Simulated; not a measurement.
System: AlSe (GaSe type monolayer).

The cell holds 4 atoms: 2 Al and 2 Se. Cell: a = 3.736 Å, b = 3.736 Å, c = 33.000 Å, α = 90.0°, β = 90.0°, γ = 120.0°. Vacuum lies along c.

```
Al Se
1.0
     3.73551    0.00000    0.00000
    -1.86776    3.23505    0.00000
     0.00000    0.00000   33.00000
Al Se
2 2
Direct
  0.33333 0.66667 0.53885
  0.33333 0.66667 0.46115
  0.66667 0.33333 0.57439
  0.66667 0.33333 0.42561
```

The structure was relaxed with PBE-D3(BJ). In the band run's own cell and settings the largest force is 0.09 eV/Å. The runs that relaxed it are not among those shown.

Gaps computed with an electronic-structure code without a self-energy: PBE 2.04 eV, PBE+SOC 2.03 eV and HSE06 2.75 eV.

**Question.** Estimate the G0W0@PBE gap with 6×6×1 mesh, 588 empty bands, screening to 75 eV, PAW set soft_1 files.

About 3.37 eV: on its mesh the run moves the gap from 2.06 eV by +1.32 eV. A band edge moves to another state on the way. Among the scalar-relativistic levels given, HSE06 is nearest (−0.62 eV). Bands and cutoff are finite, so the gap is not at the basis limit. The miss can reach some tenths of an eV and take either sign; the mesh is an error of its own. The mesh in the plane is coarse for a sheet; gap and any exciton binding can still move on denser ones. The many-body steps are scalar-relativistic: spin-orbit coupling is not in them.

Wall times in the study that this comes from, which may hold more runs than are used here (AlSe, 4 atoms, k-mesh 6×6×1, cutoff 420 eV), all on 4 threads of Arm Neoverse V1, shared host:

| run | level | empty bands | screening cutoff | frequencies | wall time |
| --- | --- | --- | --- | --- | --- |
| SCF and bands | PBE | – | – | – | 5.2 s |
| G0W0 | PBE | 588 | 75 eV | contour deformation | 9.3 min |
| SCF and bands | HSE06 | – | – | – | 100 s |
| SCF and bands | PBE, spin-orbit | – | – | – | 19 s |

[Paths, hosts, dates, memory and timing lines, banners, echoed tables and standing remarks are left out of the program output.]

[Logs are printed without paths, hosts, clocks, repeated set-up lines and the standing remarks that a program may print on its own settings, such as how far it seeks lower states.]

[Runs of the session that timed out or met a known fault of the program may be left out.]

[Cells called generated may have been cut or substituted from an entry of the Crystallography Open Database or the Materials Project.]

[Hosts, paths, dates, database ids (printed as entryN), source tags and the programs' standing remarks are cut or masked in the printed files.]
